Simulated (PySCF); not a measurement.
C₂H₁₀As₂GaN (SMILES C[N](C)[Ga]([AsH2])[AsH2]), singlet, at a GFN2-xTB geometry (such geometries of metal compounds can be far from the true shape); DF-PBE0/6-31G** in PySCF.

The PySCF input:
```python
from pyscf import gto, scf, dft

mol = gto.Mole()
mol.atom = '''
    Ga   -0.06032672    0.00048555   -0.00632009
    As    1.32525805    0.19921929   -2.04889746
    H     2.42472312   -0.48265318   -1.25948245
    H     1.79057425    1.52687250   -1.48744234
    As    0.31554156   -1.18182370    2.14873495
    H    -1.12110899   -1.64161820    2.09964155
    H    -0.11933061    0.07742628    2.85994136
    N    -1.67070072    0.97535798   -0.14688807
    C    -2.03445076    1.71359494   -1.34074396
    C    -2.68461780    1.11037193    0.87985997
    H    -2.98355043    1.35419762   -1.76164803
    H    -2.14480950    2.78704797   -1.13302764
    H    -1.25040794    1.58713130   -2.09807335
    H    -2.82652903    2.16100291    1.16976765
    H    -3.65533372    0.72425309    0.53852918
    H    -2.38116955    0.54592617    1.76660069
'''
mol.basis = '6-31g**'
mol.verbose = 4
mol.max_memory = 1800
mol.build()

mf = dft.RKS(mol)
mf.xc = 'pbe0'
mf = mf.density_fit(auxbasis='def2-universal-jkfit')
mf.kernel()
```

It wrote (shortened):

```
PySCF version 2.14.0

[INPUT] verbose = 4
[INPUT] num. atoms = 16
[INPUT] num. electrons = 126
[INPUT] charge = 0
[INPUT] spin (= nelec alpha-beta = 2S) = 0
[INPUT] symmetry False subgroup None
[INPUT] Mole.unit = angstrom
[INPUT] Symbol           X                Y                Z      unit          X                Y                Z       unit  Magmom
[INPUT]  1 Ga    -0.060326720000   0.000485550000  -0.006320090000 AA   -0.114000978793   0.000917556520  -0.011943239183 Bohr   0.0
[INPUT]  2 As     1.325258050000   0.199219290000  -2.048897460000 AA    2.504374758875   0.376469896830  -3.871855056717 Bohr   0.0
[INPUT]  3 H      2.424723120000  -0.482653180000  -1.259482450000 AA    4.582062624701  -0.912082323350  -2.380076889196 Bohr   0.0
[INPUT]  4 H      1.790574250000   1.526872500000  -1.487442340000 AA    3.383694938198   2.885370852130  -2.810858648682 Bohr   0.0
[INPUT]  5 As     0.315541560000  -1.181823700000   2.148734950000 AA    0.596287129318  -2.233323120520   4.060520569781 Bohr   0.0
[INPUT]  6 H     -1.121108990000  -1.641618200000   2.099641550000 AA   -2.118588946888  -3.102208799101   3.967747489257 Bohr   0.0
[INPUT]  7 H     -0.119330610000   0.077426280000   2.859941360000 AA   -0.225502171177   0.146314464044   5.404505902716 Bohr   0.0
[INPUT]  8 N     -1.670700720000   0.975357980000  -0.146888070000 AA   -3.157166796914   1.843159455609  -0.277578223266 Bohr   0.0
[INPUT]  9 C     -2.034450760000   1.713594940000  -1.340743960000 AA   -3.844554750313   3.238225125040  -2.533638887565 Bohr   0.0
[INPUT] 10 C     -2.684617800000   1.110371930000   0.879859970000 AA   -5.073192391132   2.098298844105   1.662694371268 Bohr   0.0
[INPUT] 11 H     -2.983550430000   1.354197620000  -1.761648030000 AA   -5.638093191528   2.559062620338  -3.329032304580 Bohr   0.0
[INPUT] 12 H     -2.144809500000   2.787047970000  -1.133027640000 AA   -4.053102544365   5.266757359325  -2.141111931162 Bohr   0.0
[INPUT] 13 H     -1.250407940000   1.587131300000  -2.098073350000 AA   -2.362928550582   2.999243480725  -3.964784020749 Bohr   0.0
[INPUT] 14 H     -2.826529030000   2.161002910000   1.169767650000 AA   -5.341365749833   4.083703654288   2.210540487876 Bohr   0.0
[INPUT] 15 H     -3.655333720000   0.724253090000   0.538529180000 AA   -6.907579624688   1.368639984970   1.017672660287 Bohr   0.0
[INPUT] 16 H     -2.381169550000   0.545926170000   1.766600690000 AA   -4.499758305654   1.031650945533   3.338391475568 Bohr   0.0

nuclear repulsion = 1101.28479512298
number of shells = 84
number of NR pGTOs = 436
number of NR cGTOs = 188
basis = 6-31g**
ecp = {}

******** <class 'pyscf.df.df_jk.DFRKS'> ********
method = DFRKS
initial guess = minao
damping factor = 0
level_shift factor = 0
DIIS = <class 'pyscf.scf.diis.CDIIS'>
diis_start_cycle = 1
diis_space = 8
diis_damp = 0
SCF conv_tol = 1e-09
SCF conv_tol_grad = None
SCF max_cycles = 50
direct_scf = False
XC library pyscf.dft.libxc version 7.1.2
    S. Lehtola, C. Steigemann, M. J. T. Oliveira, and M. A. L. Marques,  SoftwareX 7, 1–5 (2018)
XC functionals = pbe0
    C. Adamo and V. Barone,  J. Chem. Phys. 110, 6158 (1999)
    M. Ernzerhof and G. E. Scuseria,  J. Chem. Phys. 110, 5029 (1999)
radial grids:
    Treutler-Ahlrichs [JCP 102, 346 (1995); DOI:10.1063/1.469408] (M4) radial grids

becke partition: Becke, JCP 88, 2547 (1988); DOI:10.1063/1.454033
pruning grids: <function nwchem_prune>
grids dens level: 3
symmetrized grids: False
atomic radii adjust function: <function treutler_atomic_radii_adjust>
small_rho_cutoff = 0
Set gradient conv threshold to 3.16228e-05
Initial guess from minao.
tot grids = 201976
******** <class 'pyscf.df.df.DF'> ********
auxbasis = def2-universal-jkfit
init E= -6530.03482530015
  HOMO = -0.260027961423549  LUMO = -0.0812279206995576  gap/eV = 4.86540
cycle= 1 E= -6531.74125342089  delta_E= -1.71  |g|= 0.616  |ddm|= 3.81
  HOMO = -0.158405614979235  LUMO = -0.0320972412168308  gap/eV = 3.43703
cycle= 2 E= -6531.60410470348  delta_E= 0.137  |g|= 1.01  |ddm|= 1.44
  HOMO = -0.237924560158761  LUMO = -0.0325924877779151  gap/eV = 5.58737
cycle= 3 E= -6531.79673717375  delta_E= -0.193  |g|= 0.21  |ddm|= 1.04
  HOMO = -0.218052548857523  LUMO = -0.0310353692180234  gap/eV = 5.08900
cycle= 4 E= -6531.80663185556  delta_E= -0.00989  |g|= 0.0468  |ddm|= 0.216
  HOMO = -0.224431422894544  LUMO = -0.0350301406354117  gap/eV = 5.15387
cycle= 5 E= -6531.8069614764  delta_E= -0.00033  |g|= 0.0136  |ddm|= 0.0533
  HOMO = -0.223299021843034  LUMO = -0.0335361415047819  gap/eV = 5.16371
cycle= 6 E= -6531.80699471811  delta_E= -3.32e-05  |g|= 0.00253  |ddm|= 0.0193
  HOMO = -0.223644363859522  LUMO = -0.0337155017392252  gap/eV = 5.16823
cycle= 7 E= -6531.80699690641  delta_E= -2.19e-06  |g|= 0.000533  |ddm|= 0.00453
  HOMO = -0.22363627736731  LUMO = -0.0336810528495013  gap/eV = 5.16894
cycle= 8 E= -6531.80699698659  delta_E= -8.02e-08  |g|= 0.000154  |ddm|= 0.000846
  HOMO = -0.223637314230292  LUMO = -0.0336764786546349  gap/eV = 5.16910
cycle= 9 E= -6531.80699699221  delta_E= -5.62e-09  |g|= 5.17e-05  |ddm|= 0.000219
  HOMO = -0.223635735672462  LUMO = -0.033681899682664  gap/eV = 5.16891
cycle= 10 E= -6531.80699699303  delta_E= -8.29e-10  |g|= 1.35e-05  |ddm|= 8.47e-05
  HOMO = -0.223630466410611  LUMO = -0.0336800455074631  gap/eV = 5.16881
Extra cycle  E= -6531.80699699297  delta_E= 6.37e-11  |g|= 2.22e-05  |ddm|= 4.2e-05
converged SCF energy = -6531.80699699297
```
